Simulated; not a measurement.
# What SiSn2 (model cell, started as cuprite) distorts into

Which phase does SiSn2 (model cell, started as cuprite) fall into along its unstable mode, and how much energy does it gain?

Method: DFT PBEsol, scalar-relativistic, plane waves, PAW.

The structure was built from a prototype and need not be the compound's stable phase.

### Step 1. The starting structure

Symmetry: Pn-3m, No. 224, cubic system. Conventional cell: a = 5.767 Å, b = 5.767 Å, c = 5.767 Å, α = 90.00°, β = 90.00°, γ = 90.00°. Si has 4 Sn at 2.50 Å nearest. Nearest to Sn lie 2 Si at 2.50 Å. Farther neighbours are not listed.

Structure file:

```cif
data_structure
_symmetry_space_group_name_H-M 'P 1'
_symmetry_Int_Tables_number 1
_cell_length_a 5.7670
_cell_length_b 5.7670
_cell_length_c 5.7670
_cell_angle_alpha 90.000
_cell_angle_beta 90.000
_cell_angle_gamma 90.000
_cell_volume 191.80
loop_
_atom_site_label
_atom_site_type_symbol
_atom_site_fract_x
_atom_site_fract_y
_atom_site_fract_z
_atom_site_occupancy
Si1 Si 0.00000 0.00000 0.00000 1
Si2 Si 0.50000 0.50000 0.50000 1
Sn3 Sn 0.25000 0.25000 0.25000 1
Sn4 Sn 0.75000 0.75000 0.25000 1
Sn5 Sn 0.75000 0.25000 0.75000 1
Sn6 Sn 0.25000 0.75000 0.75000 1
```

### Step 2. The dispersion

The cell comes from relaxations at this level that are not shown. Stability and thermal properties need the whole zone. Linear response on a 2×2×2 q mesh gives force constants as far as a supercell of that size would.

input.yaml

```yaml
crystal:
  lattice:
    - [5.7670116997, 0.0, 0.0]
    - [0.0, 5.7670116997, 0.0]
    - [0.0, 0.0, 5.7670116997]
  atoms:
    - { symbol: Si, position: [0.0, 0.0, 0.0] }
    - { symbol: Si, position: [0.5, 0.5, 0.5] }
    - { symbol: Sn, position: [0.25, 0.25, 0.25] }
    - { symbol: Sn, position: [0.75, 0.75, 0.25] }
    - { symbol: Sn, position: [0.75, 0.25, 0.75] }
    - { symbol: Sn, position: [0.25, 0.75, 0.75] }
kpoints:
  mp_grid: { grid: [6, 6, 6] }
hamiltonian:
  xc: pbesol
scf:
  occupations: { method: methfessel_paxton, width: 0.2 }
output:
  eigenvalues: true
phonons:
  method: dfpt
  qmesh: [2, 2, 2]
  temperatures: { t_max: 1000, t_step: 50 }
  qpath:
    path:
      - [[0.0, 0.0, 0.0], [0.0, 0.5, 0.0], [0.5, 0.5, 0.0], [0.0, 0.0, 0.0], [0.5, 0.5, 0.5], [0.0, 0.5, 0.0]]
      - [[0.5, 0.5, 0.5], [0.5, 0.5, 0.0]]
    npoints: 10
```

Launch:

```console
dft run input.yaml --threads 8 --pin off --max-ram 14336MiB --backend cpu --events-out ev --progress --plain --runs-dir out
```

Numbers of over 12 decimals in the logs are rounded to 6 here.

Output:

```text
Warning: phonons: the dynamical matrix that this run interpolates holds no multipole term above the dipole-dipole one, and a site of this crystal is no centre of inversion, so its interpolated transverse optical and acoustic branches and sound speeds can stay off near Gamma, and the density of states and the thermodynamics with them. What a run solves at a wave vector of phonons.qpoints, Gamma apart, where the deck admits one, is free of this, and under fd what a larger phonons.supercell samples
Engine: dft, aarch64-unknown-linux-gnu
Pseudopotentials: kind: paw
Pseudopotential: Si, paw, valence charge 4, recommended cutoff 420 eV (normal), Si.paw
Pseudopotential: Sn, paw, valence charge 14, recommended cutoff 420 eV (normal), Sn.paw
Functional definition: PBEsol
  exchange = pbesol_x
  correlation = pbesol_c
Crystal: 6 atoms, lattice volume = 191.802 Å³
Basis set: ecut = 420 eV, 3743 PW (Γ), exchange–correlation on 80×80×80 points (8 copies of the dense FFT grid, shifted against one another)
Bands: 39, of which v1, the nominal top of the filled ones, is band 32 counted from 1 (31 counted from 0)
Symmetry: 48 space group operations
k-points: 20 of 216
Non-local potential: Si, projectors of the file, l = 0: 2, l = 1: 2, l = 2: 2
Non-local potential: Sn, projectors of the file, l = 0: 2, l = 1: 2, l = 2: 2, l = 3: 2
PAW form: soft (Blöchl's): semilocal exchange-correlation on the pseudo side does not see the compensation charge
PAW frozen core: Si, regenerated for the run's functional, and the local potential with it (the file was generated under x = pbe(κ = 0.804, μ = 0.219515), c = pbe(β = 0.066725))
PAW frozen core: Sn, regenerated for the run's functional, and the local potential with it (the file was generated under x = pbe(κ = 0.804, μ = 0.219515), c = pbe(β = 0.066725))
PAW one-centre angular grid: Si, 110 points (default); XC on 64 Gauss nodes
PAW one-centre angular grid: Sn, 590 points (default); XC on 64 Gauss nodes
Initial density: superposition of atomic densities (neutral atoms: chi_scale 0, normalization atom), corrected by the library's trained network
Initial wavefunctions: pseudopotential atomic-orbital guess
Functional: x = pbesol(κ = 0.804, μ = 0.123457), c = pbesol(β = 0.046)
SCF iter   1: F=—  HF=-25037.250331 eV  |F-HF|=—  |Δ(HF+E_count)|=         —  Δρ=4.24e-3  dr2=7.78e-2  ethr=1.77e-3  ⟨swp⟩=9.2  Hψ=3576  notcnv=0
preconditioner: auto → Kerker (q_TF=auto, 2.272 Å⁻¹)  [metal: Δε(μ)=0.023 eV  Ē_g=6.416 eV  σ=0.200 eV  W_gap=0.09  n_scr=32 (ndim 8)  ℏωp=13.1 eV  f_vac=0.000  D(μ)=3.87/eV (n_scr^D=26)]
SCF iter   2: F=—  HF=-25037.238193 eV  |F-HF|=—  |Δ(HF+E_count)|=   1.21e-2  S|Δr|=    0.00e0  Δρ=2.36e-3  dr2=2.68e-2  ethr=1.22e-4  ⟨swp⟩=1.9  Hψ=1041  notcnv=0
SCF iter   3: F=—  HF=-25037.232497 eV  |F-HF|=—  |Δ(HF+E_count)|=   5.70e-3  S|Δr|=    0.00e0  Δρ=5.29e-4  dr2=1.12e-3  ethr=4.18e-5  ⟨swp⟩=2.0  Hψ=978  notcnv=0
SCF iter   4: F=—  HF=-25037.232527 eV  |F-HF|=—  |Δ(HF+E_count)|=   2.98e-5  S|Δr|=    0.00e0  Δρ=1.46e-4  dr2=6.42e-5  ethr=1.75e-6  ⟨swp⟩=2.0  Hψ=998  notcnv=0  defer=1
SCF iter   5: F=—  HF=-25037.232523 eV  |F-HF|=—  |Δ(HF+E_count)|=   3.60e-6  S|Δr|=    0.00e0  Δρ=1.83e-5  dr2=9.45e-7  ethr=1.00e-7  ⟨swp⟩=2.0  Hψ=1015  notcnv=0  defer=1
SCF iter   6: F=—  HF=-25037.232524 eV  |F-HF|=—  |Δ(HF+E_count)|=   1.34e-6  S|Δr|=    0.00e0  Δρ=6.35e-6  dr2=1.47e-7  ethr=1.48e-9  ⟨swp⟩=2.0  Hψ=1415  notcnv=0  defer=1
SCF iter   7: F=—  HF=-25037.232524 eV  |F-HF|=—  |Δ(HF+E_count)|=   5.17e-8  S|Δr|=    0.00e0  Δρ=2.04e-6  dr2=8.05e-9  ethr=2.29e-10  ⟨swp⟩=2.0  Hψ=1407  notcnv=0  defer=1
SCF iter   8: F=—  HF=-25037.232524 eV  |F-HF|=—  |Δ(HF+E_count)|=   1.79e-9  S|Δr|=    0.00e0  Δρ=3.52e-7  dr2=4.49e-10  ethr=1.26e-11  ⟨swp⟩=2.0  Hψ=1413  notcnv=0  defer=1
SCF iter   9: F=—  HF=-25037.232524 eV  |F-HF|=—  |Δ(HF+E_count)|=  2.18e-11  S|Δr|=    0.00e0  Δρ=1.06e-7  dr2=3.98e-11  ethr=1.00e-12  ⟨swp⟩=1.8  Hψ=870  notcnv=0  defer=1
SCF iter  10: F=-25037.232524 eV  HF=-25037.232524 eV  |F-HF|=7.28e-12  |Δ(HF+E_count)|=  1.82e-11  S|Δr|=    0.00e0  Δρ=2.83e-8  dr2=2.48e-12  ethr=1.00e-12  ⟨swp⟩=11.1  Hψ=4015  notcnv=0
SCF 1 converged in 10 iterations: F = -25037.232524 eV  dr2 = 2.48e-12
  greatest PAW one-centre occupation: 0.992 electrons in one spin orbital (limit 2), on the Sn atom at site 3 (counted from 0), in its partial waves of l = 2
Initial density: read from a saved state, or passed on in memory by an earlier SCF of this step, an earlier step, the calling program or the single point that the run made first
iter 1 solved again at ethr=3.54e-7 eV; its pass at ethr=3.10e-3 eV (dr2=2.26e-4 eV) is discarded
SCF iter   1: F=—  HF=-25037.232526 eV  |F-HF|=—  |Δ(HF+E_count)|=         —  Δρ=5.38e-7  dr2=1.05e-9  ethr=3.54e-7  ⟨swp⟩=3.9  Hψ=5816  notcnv=0
eigensolver tolerance schedule: the retry pair's looser diagonalisation over-reported the residual by 216239.35 of it (diagonalisation noise at an unbounded share of the residual, at the tolerance the schedule requests for it); recorded, not acted on — ethr = c·dr2/N_el stays at c = 1.0e-1
preconditioner: auto → Kerker (q_TF=auto, 2.272 Å⁻¹)  [metal: Δε(μ)=0.009 eV  Ē_g=6.418 eV  σ=0.200 eV  W_gap=0.04  n_scr=32 (ndim 8)  ℏωp=13.1 eV  f_vac=0.000  D(μ)=3.77/eV (n_scr^D=18)]
SCF iter   2: F=—  HF=-25037.232524 eV  |F-HF|=—  |Δ(HF+E_count)|=   2.08e-6  S|Δr|=    0.00e0  Δρ=2.46e-7  dr2=2.29e-10  ethr=1.64e-12  ⟨swp⟩=4.5  Hψ=2323  notcnv=0
SCF iter   3: F=—  HF=-25037.232524 eV  |F-HF|=—  |Δ(HF+E_count)|=  3.64e-11  S|Δr|=    0.00e0  Δρ=1.70e-7  dr2=1.07e-10  ethr=1.00e-12  ⟨swp⟩=1.0  Hψ=780  notcnv=0
SCF iter   4: F=—  HF=-25037.232524 eV  |F-HF|=—  |Δ(HF+E_count)|=  2.18e-11  S|Δr|=    0.00e0  Δρ=8.76e-8  dr2=2.84e-11  ethr=1.00e-12  ⟨swp⟩=1.0  Hψ=780  notcnv=0
SCF iter   5: F=-25037.232524 eV  HF=-25037.232524 eV  |F-HF|=3.64e-12  |Δ(HF+E_count)|=  7.28e-12  S|Δr|=    0.00e0  Δρ=1.69e-8  dr2=7.22e-13  ethr=1.00e-12  ⟨swp⟩=5.3  Hψ=2350  notcnv=0
SCF 2 converged in 5 iterations: F = -25037.232524 eV  dr2 = 7.22e-13
phonons: the bands overlap, so this run is a metal and interpolates without the dipole-dipole term. If the crystal is really an insulator or semiconductor, its LO-TO splitting is missing
NSCF: frozen V_eff on 20 k-points
NSCF: frozen V_eff on 68 k-points
DFPT response loops at q = (0, 0, 0) (fractional): preconditioner auto → Kerker (q_TF=auto, 2.272 Å⁻¹) (partly filled bands, converged f_vac=0.000); β = 1.00, the filter's whole step (`scf.mixing.beta` (0.50) is not read by the response loops under this deck's `scf.mixing.preconditioner`; to damp them name `kerker` or `kerker_dos`, under which they read `scf.mixing.beta`, and type it under 1.00, their step now; both keys bind the ground state too); Broyden in place of MSR1
NSCF: frozen V_eff on 224 k-points
DFPT response loops at q = (0, 0, -0.5) (fractional): mixed as the last ones told, above
NSCF: frozen V_eff on 224 k-points
DFPT response loops at q = (0, -0.5, -0.5) (fractional): mixed as the last ones told, above
NSCF: frozen V_eff on 136 k-points
DFPT response loops at q = (-0.5, -0.5, -0.5) (fractional): mixed as the last ones told, above
SCF converged after 10 iterations
Stability not checked: this state was not tested for a lower state beside it, because cold or Methfessel-Paxton smearing, or corrected tetrahedra, fill the levels in a way that the test cannot read (fill_not_monotonic; see scf.lower_state_search)
Free energy (F): -25037.232524 eV
Harris-Foulkes:  -25037.232524 eV  (|F-HF|=7.28e-12)
Internal energy: -25037.222000 eV  (E = F + TS)
E sigma→0 (E₀):  -25037.229893 eV
Entropy (-TS):   -0.010524 eV (-1.754 meV/atom)
Fermi energy:    6.436395 eV
--- Per-component energies (eV) ---
  E_band       = -562.341685
  E_kinetic    = 823.171367
  E_local      = -4693.666407  (includes V_loc(G=0)·N_el)
  E_nonlocal   = -69.280171
  E_hartree    = 2637.101082
  E_xc         = -1622.290394
  E_vxc        = -475.635976  (∫ρ·V_xc dr)
  E_paw        = -17256.216225  (= ΣΔE_a)
  E_vpaw       = -1421.132630  (= ΣTr[D̂ρ^β])
  E_aug_tail   = 0.000013  (compensation charges beyond the density's cutoff)
  E_ewald      = -4857.243744
  E_core_change = 1.202480  (= ΣΔE_core)
  E_smearing   = -0.010524  (= −TS)
  E_closure    = 0.000000  (closes the sum)
  Σ components = -25037.232524   (vs F -25037.232524, Δ=0.00e0)
--- Band table (eV; the first three rows and the last of 20) ---
  k-point 0: bands = [... 28 lower, 4.1347, 4.1347, 4.1412, 7.5352, 7.5352, 7.5352, 7.8708, 7.8708, ... 3 higher]
  k-point 1: bands = [... 28 lower, 4.2635, 4.4436, 5.0200, 6.9783, 6.9783, 7.0077, 7.9312, 8.2396, ... 3 higher]
  k-point 2: bands = [... 28 lower, 4.6460, 5.2467, 6.0929, 6.1694, 6.7195, 6.7195, 7.5173, 7.6522, ... 3 higher]
  k-point 19: bands = [... 28 lower, 5.8798, 6.0990, 6.0990, 6.0990, 8.3797, 8.3797, 8.4744, 8.4744, ... 3 higher]
--- Phonons (Γ-DFPT): 2 representative perturbations + reference (Σ response iterations 6) ---
  ASR residual: 1.845e-5 → 0.000e0 eV/Å²; symmetrization residual: 2.684e-6 eV/Å²
  ASR residual per site (eV/Å²): 3.37e-6 3.37e-6 1.85e-5 1.85e-5 1.85e-5 1.85e-5
  Γ frequencies (cm⁻¹): -88.44 -88.44 -88.44 -87.08 -87.08 -87.08 -83.16 -83.16 0.00 0.00 0.00 193.16 269.23 269.23 269.23 354.87 354.87 354.87
--- Phonons (arbitrary-q DFPT): 4 irreducible q on the 2×2×2 mesh ---
  q = [0.0000, 0.0000, 0.0000] (star 1, of the zone-centre solve; hermiticity 6.66e-7, symmetrization 4.42e-12): -88.44 -88.44 -88.44 -87.08 -87.08 -87.08 -83.16 -83.16 -0.00 0.00 0.00 193.16 269.23 269.23 269.23 354.87 354.87 354.87
  q = [0.0000, 0.0000, -0.5000] (star 3, 4 solved perturbations in 284 linear systems a pass and spin channel, the states on 112 of 216 k-point pairs; hermiticity 8.74e-7, symmetrization 3.59e-10): -85.76 -85.76 -77.61 -77.61 -77.26 -77.26 -62.03 -62.03 -32.26 -32.26 114.60 114.60 261.47 261.47 324.79 324.79 362.79 362.79
  q = [0.0000, -0.5000, -0.5000] (star 3, 4 solved perturbations in 284 linear systems a pass and spin channel, the states on 112 of 216 k-point pairs; hermiticity 7.83e-7, symmetrization 2.26e-10): -91.89 -91.89 -83.05 -83.05 -65.11 -65.11 -58.53 -58.53 -30.26 -30.26 108.57 108.57 250.72 250.72 320.46 320.46 359.68 359.68
  q = [-0.5000, -0.5000, -0.5000] (star 1, 2 solved perturbations in 108 linear systems a pass and spin channel, the states on 68 of 216 k-point pairs; hermiticity 7.03e-7, symmetrization 1.90e-10): -107.71 -107.71 -107.71 -65.68 -65.68 -65.68 -54.27 -54.27 -29.64 -29.64 -29.64 192.35 277.78 277.78 277.78 353.01 353.01 353.01
  sum rule: each row above includes the acoustic sum rule's correction from the zone centre's row sums; it moved no ω² by more than (0.24 cm⁻¹)²
  mesh force constants: q→R imaginary residual 2.73e-17; ASR residual 1.845e-5 → 0.000e0 eV/Å²; symmetrization residual 7.994e-15 eV/Å²
  interpolated dispersion: 62 rows × 18 modes
  density of states and harmonic sums: on the 12×12×12 q-mesh, interpolated from the force constants of a 2×2×2 supercell (no non-analytic term)
  largest difference from the sums on the solved wave vectors: F 6.57e-2 eV, S 8.62e-5 and C_V 2.16e-5 eV/K
  zero-point energy: 0.130230 eV/cell   skipped modes (ω ≤ 0): 844, of them read as no rigid motion or as one in doubt: 841 (1.001e1 modes/cell left out, lowest -107.71 cm⁻¹)   left out of the sums: 5.56e-1 of the cell's modes: C_V's classical limit lies that fraction below 3 k_B per atom; for a crystal, a wire or a layer, F and S can be off by more, and a phonons.interpolated_qmesh denser along its periods is the remedy for the sampling
```

Run time: 1.9 min. Hardware: 8 threads of Arm Neoverse V2, shared host; peak memory 2.5 GiB.

The column dr2 measures how far the density is from self-consistency, as an energy; F and HF (Harris–Foulkes) agree once it is small.

Numbers from this step:

- volume per atom: 31.97 Å³
- gap on the k-mesh: 0 eV
- sum-rule residual before enforcement: 1.85e-5 eV/Å²
- lowest frequency on the path: -107.7 cm⁻¹
- point group: m-3m
- highest frequency on the path or at a solved wavevector: 363.1 cm⁻¹
- highest optical mode at the zone centre (no LO-TO term): 354.9 cm⁻¹
- lowest optical zone-centre mode: -88.44 cm⁻¹
- lowest mode on the q mesh (acoustic modes at Γ apart): -107.7 cm⁻¹

Frequencies (cm⁻¹) solved at each irreducible wavevector; negative means imaginary. Frequencies by wavevector, by row:

```tsv
q in reciprocal lattice units	star	mode 1	mode 2	mode 3	mode 4	mode 16	mode 17	mode 18
0 0 0	1	-88.4	-88.4	-88.4	-87.1	354.9	354.9	354.9
0 0 -0.5	3	-85.8	-85.8	-77.6	-77.6	324.8	362.8	362.8
0 -0.5 -0.5	3	-91.9	-91.9	-83	-83	320.5	359.7	359.7
-0.5 -0.5 -0.5	1	-107.7	-107.7	-107.7	-65.7	353	353	353
```

Interpolated from a 2×2×2 q mesh. The phonon branches at the labelled points (cm⁻¹):

```tsv
point	branch 1	branch 2	branch 3	branch 4	branch 15	branch 16	branch 17	branch 18
Γ	-88	-88	-88	-87	269	355	355	355
halfway	-88	-84	-83	-83	292	347	359	359
X	-86	-86	-78	-78	325	325	363	363
halfway	-89	-89	-83	-83	322	322	362	362
M	-92	-92	-83	-83	320	320	360	360
halfway	-88	-87	-86	-84	299	342	359	361
Γ	-88	-88	-88	-87	269	355	355	355
halfway	-96	-96	-80	-77	291	348	358	358
R	-108	-108	-108	-66	278	353	353	353
halfway	-100	-97	-84	-77	297	342	356	360
X	-86	-86	-78	-78	325	325	363	363
jump to R	-108	-108	-108	-66	278	353	353	353
halfway	-102	-102	-93	-72	293	344	357	357
M	-92	-92	-83	-83	320	320	360	360
```

Symmetry leaves 4 wavevectors to solve. The lowest mode among them, the acoustic zeros apart, lies at q = (-0.5, -0.5, -0.5) and is imaginary, 107.7i cm⁻¹, so the energy falls along it.

### Step 3. The mode frozen in, largest atomic shift 0 Å

The mode followed lies at q = (-0.5, -0.5, -0.5) with frequency 107.7i cm⁻¹ and is 3-fold degenerate, the softest among the wavevectors solved. At small amplitude the distorted cell has space group no. 72 by a symmetry search on the positions. The undistorted cell that holds it gives the zero of energy on the same k mesh.

System of this step: SiSn2 (model cell, started as cuprite). It takes space group Pn-3m (No. 224, cubic). The conventional cell has a = 5.767 Å, b = 5.767 Å, c = 5.767 Å, α = 90.00°, β = 90.00°, γ = 90.00°. Nearest to Si lie 4 Sn at 2.50 Å. Nearest to Sn lie 2 Si at 2.50 Å. Farther neighbours are not listed.

input.yaml

```yaml
crystal:
  lattice:
    - [5.7670116997, 5.7670116997, 0.0]
    - [5.7670116997, 0.0, 5.7670116997]
    - [5.7670116997, 0.0, -5.7670116997]
  atoms:
    - { symbol: Si, position: [0.0, 0.0, 0.0] }
    - { symbol: Si, position: [0.0, 0.5, 0.5] }
    - { symbol: Si, position: [0.5, 0.25, 0.75] }
    - { symbol: Si, position: [0.5, 0.75, 0.25] }
    - { symbol: Sn, position: [0.25, 0.125, 0.875] }
    - { symbol: Sn, position: [0.25, 0.625, 0.375] }
    - { symbol: Sn, position: [0.75, 0.125, 0.875] }
    - { symbol: Sn, position: [0.75, 0.625, 0.375] }
    - { symbol: Sn, position: [0.25, 0.625, 0.875] }
    - { symbol: Sn, position: [0.25, 0.125, 0.375] }
    - { symbol: Sn, position: [0.75, 0.125, 0.375] }
    - { symbol: Sn, position: [0.75, 0.625, 0.875] }
kpoints:
  mp_grid: { grid: [6, 6, 6] }
hamiltonian:
  xc: pbesol
scf:
  occupations: { method: methfessel_paxton, width: 0.2 }
output:
  forces: true
  stress: true
  eigenvalues: true
```

Output:

```text
[...]
Crystal: 12 atoms, lattice volume = 383.603 Å³
Basis set: ecut = 420 eV, 7583 PW (Γ), exchange–correlation on 120×120×120 points (8 copies of the dense FFT grid, shifted against one another)
Bands: 77, of which v1, the nominal top of the filled ones, is band 64 counted from 1 (63 counted from 0)
Symmetry: 96 space group operations
[...]
k-points: 16 of 216
[...]
k-point 0: bands = [... 60 lower, 6.0986, 6.0986, 6.0986, 7.5361, 7.5361, 7.5361, 7.8696, 7.8696, ... 9 higher]
  k-point 1: bands = [... 60 lower, 5.9963, 5.9963, 6.9080, 6.9080, 6.9264, 7.6179, 7.6543, 7.8564, ... 9 higher]
  k-point 2: bands = [... 60 lower, 5.7106, 5.7106, 6.4307, 6.4307, 6.4459, 6.9344, 7.1796, 7.1796, ... 9 higher]
  k-point 15: bands = [... 60 lower, 5.3800, 5.3800, 5.7827, 5.7827, 6.3766, 6.3766, 6.9672, 6.9672, ... 9 higher]
[key lines of the parts left out:]
SCF converged after 7 iterations
Free energy (F): -50074.406715 eV
Fermi energy:    6.501197 eV
P = ⅓ Tr σ = 0.0158 GPa (0.158 kbar)
```

Wall time 3.5 s (8 threads); peak memory 1.7 GiB.

This step gave:

* pressure: 0.01579 GPa
* energy from the undistorted cell: 0 meV/atom

The run ends at a pressure of 0.02 GPa.

### Step 4. The mode frozen in, largest atomic shift 0.6 Å

The atoms are moved along the unstable eigenvector, the largest shift by 0.6 Å, with the cell fixed.

input.yaml

```yaml
crystal:
  lattice:
    - [5.7670116997, 5.7670116997, 0.0]
    - [5.7670116997, 0.0, 5.7670116997]
    - [5.7670116997, 0.0, -5.7670116997]
  atoms:
    - { symbol: Si, position: [0.0, -0.0702937827, 0.0] }
    - { symbol: Si, position: [0.0, 0.5702937827, 0.5] }
    - { symbol: Si, position: [0.5, 0.1797062173, 0.75] }
    - { symbol: Si, position: [0.5, 0.8202937827, 0.25] }
    - { symbol: Sn, position: [0.1683379447, 0.1577363744, 0.9158310277] }
    - { symbol: Sn, position: [0.3316620553, 0.5922636256, 0.3341689723] }
    - { symbol: Sn, position: [0.75, 0.1985674021, 0.875] }
    - { symbol: Sn, position: [0.75, 0.5514325979, 0.375] }
    - { symbol: Sn, position: [0.3316620553, 0.5760743191, 0.8341689723] }
    - { symbol: Sn, position: [0.1683379447, 0.1739256809, 0.4158310277] }
    - { symbol: Sn, position: [0.75, 0.1985674021, 0.375] }
    - { symbol: Sn, position: [0.75, 0.5514325979, 0.875] }
kpoints:
  mp_grid: { grid: [6, 6, 6] }
hamiltonian:
  xc: pbesol
scf:
  occupations: { method: methfessel_paxton, width: 0.2 }
output:
  forces: true
  stress: true
  eigenvalues: true
```

Output:

```text
[...]
Crystal: 12 atoms, lattice volume = 383.603 Å³
Basis set: ecut = 420 eV, 7583 PW (Γ), exchange–correlation on 120×120×120 points (8 copies of the dense FFT grid, shifted against one another)
Bands: 77, of which v1, the nominal top of the filled ones, is band 64 counted from 1 (63 counted from 0)
Symmetry: 8 space group operations
[...]
k-points: 46 of 216
[...]
k-point 0: bands = [... 60 lower, 6.0766, 6.5826, 6.8391, 6.9133, 6.9770, 7.1702, 7.3435, 7.4527, ... 9 higher]
  k-point 1: bands = [... 60 lower, 5.9650, 6.3899, 6.4795, 6.8934, 7.0460, 7.3166, 7.3805, 7.4215, ... 9 higher]
  k-point 2: bands = [... 60 lower, 5.8239, 6.0030, 6.0819, 6.3925, 7.0039, 7.0536, 7.3974, 7.4305, ... 9 higher]
  k-point 45: bands = [... 60 lower, 5.1701, 5.2956, 5.7825, 6.3979, 6.7480, 6.8492, 7.3413, 7.3665, ... 9 higher]
[key lines of the parts left out:]
SCF converged after 7 iterations
Free energy (F): -50077.250588 eV
Fermi energy:    6.469578 eV
P = ⅓ Tr σ = -2.0701 GPa (-20.701 kbar)
```

It took 11 s on 8 threads; peak memory 2.1 GiB.

This step gave:

```yaml
pressure: -2.070 GPa
energy_from_the_undistorted_cell: -236.8 meV/atom
```

The energy, extrapolated to zero smearing, is -236.77 meV/atom against the undistorted cell.

The run ends at a pressure of -2.07 GPa, with forces up to 1.5 eV/Å.

[end of part 1 of 2]

[Logs are printed without paths, hosts, clocks, repeated set-up lines and the standing remarks that a program may print on its own settings, such as how far it seeks lower states.]

[Hosts, paths, dates, database ids (printed as entryN), source tags and the programs' standing remarks are cut or masked in the printed files.]
